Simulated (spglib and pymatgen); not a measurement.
Space group Pm-3m (No. 221); a = b = c = 4.063 Å, α = β = γ = 90.00°

```json
[
 {"atom": "Eu", "site": "1a", "symmetry": "m-3m", "x": "0.0000", "y": "0.0000", "z": "0.0000"},
 {"atom": "Nb", "site": "1b", "symmetry": "m-3m", "x": "0.5000", "y": "0.5000", "z": "0.5000"},
 {"atom": "O", "site": "3c", "symmetry": "4/mm.m", "x": "0.0000", "y": "0.5000", "z": "0.5000"}
]
```

In a 2×2×2 supercell of the conventional cell, repeated periodically, the Eu atom at (0.0000, 0.0000, 0.0000) of the first cell is removed; no atom relaxes.

Give the symmetry of the changed crystal and its independent sites.

Cubic, point group m-3m (order 48, from 48), Pearson symbol cP39. (No energy is implied.) Sites in one of the equivalent settings:

Space group Pm-3m (No. 221); a = b = c = 8.1264 Å, α = β = γ = 90.00°

```
atom  site  symmetry       x       y       z
----  ----  --------  ------  ------  ------
Eu      3d    4/mm.m  0.0000  0.0000  0.5000
Eu      3c    4/mm.m  0.0000  0.5000  0.5000
Eu      1b      m-3m  0.5000  0.5000  0.5000
Nb      8g       .3m  0.2500  0.2500  0.2500
O      12i      m.m2  0.0000  0.2500  0.2500
O      12j      m.m2  0.2500  0.2500  0.5000
```

Structure: Materials Project mp-755572, relaxed with DFT. (spglib and pymatgen; tolerance 0.01 Å.)
